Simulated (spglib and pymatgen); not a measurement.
Space group Cmcm (No. 63); a = 5.9184 Å, b = 14.0296 Å, c = 11.7143 Å, α = 90.00°, β = 90.00°, γ = 90.00°

| atom | site | symmetry | x | y | z |
|---|---|---|---|---|---|
| Ba | 8f | m.. | 0.0000 | 0.6539 | 0.0444 |
| Ba | 4c | m2m | 0.0000 | 0.0913 | 0.7500 |
| W | 4c | m2m | 0.0000 | 0.2462 | 0.2500 |
| Cl | 4c | m2m | 0.0000 | 0.4956 | 0.2500 |
| Cl | 4a | 2/m.. | 0.0000 | 0.0000 | 0.0000 |
| O | 16h | 1 | 0.2240 | 0.2806 | 0.1364 |
| O | 4c | m2m | 0.0000 | 0.1190 | 0.2500 |

### Question
Expand the sites to the full conventional cell.

### Answer
44 atoms, in fractional coordinates:

```csv
atom,x,y,z
Ba,0.0000,0.3461,0.5444
Ba,0.0000,0.3461,0.9556
Ba,0.0000,0.6539,0.0444
Ba,0.0000,0.6539,0.4556
Ba,0.5000,0.1539,0.0444
Ba,0.5000,0.1539,0.4556
Ba,0.5000,0.8461,0.5444
Ba,0.5000,0.8461,0.9556
Ba,0.0000,0.0913,0.7500
Ba,0.0000,0.9087,0.2500
Ba,0.5000,0.4087,0.2500
Ba,0.5000,0.5913,0.7500
W,0.0000,0.2462,0.2500
W,0.0000,0.7538,0.7500
W,0.5000,0.2538,0.7500
W,0.5000,0.7462,0.2500
Cl,0.0000,0.4956,0.2500
Cl,0.0000,0.5044,0.7500
Cl,0.5000,0.0044,0.7500
Cl,0.5000,0.9956,0.2500
Cl,0.0000,0.0000,0.0000
Cl,0.0000,0.0000,0.5000
Cl,0.5000,0.5000,0.0000
Cl,0.5000,0.5000,0.5000
O,0.2240,0.2806,0.1364
O,0.2240,0.2806,0.3636
O,0.2240,0.7194,0.6364
O,0.2240,0.7194,0.8636
O,0.2760,0.2194,0.6364
O,0.2760,0.2194,0.8636
O,0.2760,0.7806,0.1364
O,0.2760,0.7806,0.3636
O,0.7240,0.2194,0.6364
O,0.7240,0.2194,0.8636
O,0.7240,0.7806,0.1364
O,0.7240,0.7806,0.3636
O,0.7760,0.2806,0.1364
O,0.7760,0.2806,0.3636
O,0.7760,0.7194,0.6364
O,0.7760,0.7194,0.8636
O,0.0000,0.1190,0.2500
O,0.0000,0.8810,0.7500
O,0.5000,0.3810,0.7500
O,0.5000,0.6190,0.2500
```

The structure is the DFT-relaxed one (GGA, GGA+U or r2SCAN) of Materials Project entry mp-553883. (spglib and pymatgen; tolerance 0.01 Å.)
